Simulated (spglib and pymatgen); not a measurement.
```cif
data_Al6Cu2Nd2
_chemical_formula_sum 'Nd2 Al6 Cu2'
_space_group_name_H-M_alt 'I4mm'
_space_group_IT_number 107
_space_group_name_Hall 'I 4 -2'
_cell_length_a 4.21453
_cell_length_b 4.21453
_cell_length_c 10.60709
_cell_angle_alpha 90.000
_cell_angle_beta 90.000
_cell_angle_gamma 90.000
loop_
_atom_site_label
_atom_site_type_symbol
_atom_site_symmetry_multiplicity
_atom_site_Wyckoff_symbol
_atom_site_fract_x
_atom_site_fract_y
_atom_site_fract_z
_atom_site_occupancy
Nd1 Nd 2 a 0.00000 0.00000 0.00032 1
Al1 Al 2 a 0.00000 0.00000 0.40848 1
Al2 Al 4 b 0.00000 0.50000 0.24977 1
Cu1 Cu 2 a 0.00000 0.00000 0.63307 1
```

**Question.** Which lines does a powder of this crystal give with Fe Kα radiation (λ = 1.93735 Å)?

**Answer.** Simulated powder pattern, Fe Kα, λ = 1.93735 Å (kinematic, ideal powder, no thermal factors, no anomalous dispersion; the 30 strongest lines at most, above 1 %, up to 2θ = 90°):

| 2θ (°) | d (Å) | I/Imax (%) | hkl |
|---|---|---|---|
| 21.05 | 5.304 | 33 | (002) |
| 28.64 | 3.917 | 42 | (101) |
| 37.94 | 2.980 | 54 | (110) |
| 41.91 | 2.709 | 100 | (103) |
| 42.85 | 2.652 | 7.7 | (004) |
| 43.78 | 2.598 | 91 | (112) |
| 54.73 | 2.107 | 48 | (200) |
| 59.29 | 1.958 | 9.7 | (202) |
| 61.49 | 1.895 | 37 | (105) |
| 62.93 | 1.856 | 10 | (211) |
| 66.45 | 1.768 | 1.6 | (006) |
| 71.24 | 1.663 | 44 | (213) |
| 71.91 | 1.650 | 7.2 | (204) |
| 79.15 | 1.520 | 16 | (116) |
| 81.10 | 1.490 | 16 | (220) |
| 84.95 | 1.435 | 3.7 | (222) |
| 85.58 | 1.426 | 3.5 | (107) |
| 86.86 | 1.409 | 30 | (215) |
| 88.14 | 1.393 | 2.3 | (301) |

Coordinates from mp-1069375 of the Materials Project (computed, not measured). By spglib and pymatgen, symprec 0.01 Å.
